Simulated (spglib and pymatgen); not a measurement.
```cif
data_Cr4Cu4F24K4
_chemical_formula_sum 'K4 Cr4 Cu4 F24'
_space_group_name_H-M_alt 'P21/c'
_space_group_IT_number 14
_space_group_name_Hall '-P 2ybc'
_cell_length_a 7.42913
_cell_length_b 10.18762
_cell_length_c 6.84504
_cell_angle_alpha 90.000
_cell_angle_beta 94.121
_cell_angle_gamma 90.000
loop_
_atom_site_label
_atom_site_type_symbol
_atom_site_symmetry_multiplicity
_atom_site_Wyckoff_symbol
_atom_site_fract_x
_atom_site_fract_y
_atom_site_fract_z
_atom_site_occupancy
K1 K 4 e 0.24270 0.11530 0.49810 1
Cr1 Cr 2 b 0.50000 0.50000 0.50000 1
Cr2 Cr 2 a 0.00000 0.00000 0.00000 1
Cu1 Cu 4 e 0.74500 0.26720 0.18120 1
F1 F 4 e 0.02680 0.16500 0.13520 1
F2 F 4 e 0.51200 0.18050 0.09920 1
F3 F 4 e 0.24410 0.66950 0.08000 1
F4 F 4 e 0.24500 0.47740 0.41330 1
F5 F 4 e 0.07710 0.91060 0.24440 1
F6 F 4 e 0.55400 0.44170 0.24340 1
```

Task: List the strongest reflections for Cu Kα radiation (λ = 1.54184 Å).

Result: Simulated powder pattern, Cu Kα, λ = 1.54184 Å (kinematic, ideal powder, no thermal factors, no anomalous dispersion; the 30 strongest lines at most, above 1 %, up to 2θ = 90°):

| 2θ (°) | d (Å) | I/Imax (%) | hkl |
|---|---|---|---|
| 14.78 | 5.992 | 100 | (110) |
| 15.62 | 5.672 | 44 | (011) |
| 27.56 | 3.237 | 28 | (012) |
| 27.97 | 3.190 | 54 | (-2 1 1) |
| 27.98 | 3.189 | 9.1 | (-1 0 2) |
| 28.92 | 3.087 | 47 | (130) |
| 29.35 | 3.043 | 28 | (-1 1 2) |
| 29.38 | 3.041 | 42 | (031) |
| 29.58 | 3.020 | 39 | (211) |
| 29.82 | 2.996 | 51 | (220) |
| 30.89 | 2.895 | 20 | (112) |
| 31.55 | 2.836 | 27 | (022) |
| 37.35 | 2.408 | 9.8 | (032) |
| 37.67 | 2.388 | 6.6 | (-2 3 1) |
| 43.56 | 2.078 | 7.9 | (023) |
| 45.40 | 1.997 | 28 | (330) |
| 46.15 | 1.967 | 6.2 | (-2 1 3) |
| 46.51 | 1.952 | 12 | (051) |
| 46.66 | 1.947 | 9.4 | (142) |
| 48.13 | 1.891 | 7.0 | (033) |
| 49.18 | 1.852 | 29 | (400) |
| 50.08 | 1.821 | 18 | (-2 4 2) |
| 52.07 | 1.756 | 17 | (242) |
| 56.89 | 1.618 | 7.0 | (024) |
| 57.80 | 1.595 | 7.2 | (-4 2 2) |
| 58.60 | 1.575 | 6.8 | (-2 1 4)+(-2 4 3) |
| 59.23 | 1.560 | 12 | (431)+(252) |
| 59.93 | 1.544 | 6.8 | (260) |
| 60.94 | 1.520 | 7.9 | (062) |
| 61.04 | 1.518 | 6.8 | (053) |

Structure: Materials Project mp-541136, relaxed with DFT. Worked out with spglib and pymatgen to 0.01 Å.
